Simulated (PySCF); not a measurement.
Gas-phase reaction: 2 B + 3 H₂ ⇌ 2 BH₃

Energies from PySCF, thermal terms from the rigid-rotor harmonic-oscillator model, ideal gas at 1 bar. 'Table' is the NASA 1993 thermochemical table (part measured, part estimated). † marks an energy on the PBE0/def2-TZVP geometry and frequencies; other levels use their own. 6-31G* has spherical d functions here. Open shells (unrestricted): B (multiplicity 2); the rest are closed-shell singlets. Spin-orbit splitting is ignored; it lowers the true energy and changes the entropy of B. B3LYP is the form with VWN-RPA correlation. For this reaction the table lies outside the span of B3LYP, CCSD(T), M06-2X, MP2, PBE0, r2SCAN, ωB97M-V, ωB97X-V in their largest bases here; which side is off was not settled. The table's entry may be an old estimate for BH₃ (not checked at source).

| level | ΔH°(298 K), kJ |
|---|---|
| table | -906.6 |
| B3LYP/def2-TZVP† | ___ |
| BLYP/def2-TZVP† | ___ |
| HF/6-31G* | -886.5 |
| PBE/def2-TZVP† | -974.7 |
| PBE0/def2-QZVP† | ___ |

Q: Complete the blanks.

A: 
- B3LYP/def2-TZVP†, ΔH°(298 K), kJ: -959.9
- BLYP/def2-TZVP†, ΔH°(298 K), kJ: -933.1
- PBE0/def2-QZVP†, ΔH°(298 K), kJ: -985.5
